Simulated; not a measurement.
Process, species as SMILES: C[Si](N)(N)N → [CH2][Si](N)(N)N + H atom (the C-H bond at the site shown breaks; other sites are not compared here)
Each molecule is optimised on its own at B3LYP-D3(BJ)/def2-TZVP, one conformer each, not searched for the lowest. Frequencies are from the program.

Quantity: bond dissociation energy (0 K, with B3LYP-D3(BJ) harmonic zero-point energies), in eV. Cores are frozen in the correlated levels unless marked. Open shells are spin-unrestricted. Spin-orbit coupling is left out. Non-relativistic unless marked X2C. CBS marks a two-point X^-3 extrapolation of the correlation energy; Hartree-Fock from the larger set. The bracket is a focal-point correction in the basis named.

| level | program | bond dissociation energy (eV) |
|---|---|---|
| PBE-D3(BJ)/def2-TZVPD | unnamed code + dftd3 | 4.17 |
| BLYP-D3(BJ)/def2-TZVPD | unnamed code + dftd3 | 4.16 |
| BLYP-D4/def2-TZVPD | unnamed code + dftd4 | 4.16 |
| revPBE-D3(BJ)/def2-TZVPD | unnamed code + dftd3 | 4.10 |
| revPBE-D4/def2-TZVPD | unnamed code + dftd4 | 4.11 |
| PBE0-D3(BJ)/def2-TZVPD | unnamed code + dftd3 | 4.17 |
| PBE0-D4/def2-TZVP | unnamed code + dftd4 | 4.17 |
| r2SCAN0-D4/def2-TZVPD | unnamed code + dftd4 | 4.10 |
| CAM-B3LYP-D4/def2-TZVPD | unnamed code + dftd4 | ___ |
| wB97X-V/def2-TZVPD | unnamed code | 4.29 |
| B2GP-PLYP-D3(BJ)/def2-TZVPD | unnamed code + dftd3 | ___ |
| B2PLYP/def2-TZVPD | unnamed code | ___ |
| SCS-MP2/6-31G* | unnamed code | 3.94 |
| X2C-CCSD(T)/cc-pVTZ-DK | unnamed code | ___ |
| CCSD(T) with core electrons (1s frozen past Ne)/cc-pwCVTZ | unnamed code | 4.27 |
| RI-MP2/CBS(cc-pV(T+d)Z,cc-pV(Q+d)Z)+[CCSD(T)-MP2]/cc-pV(T+d)Z | unnamed code | 4.33 |

Task: What belongs in the gaps?

Result: 
- CAM-B3LYP-D4/def2-TZVPD, bond dissociation energy (eV): 4.25
- B2GP-PLYP-D3(BJ)/def2-TZVPD, bond dissociation energy (eV): 4.21
- B2PLYP/def2-TZVPD, bond dissociation energy (eV): 4.20
- X2C-CCSD(T)/cc-pVTZ-DK, bond dissociation energy (eV): 4.26
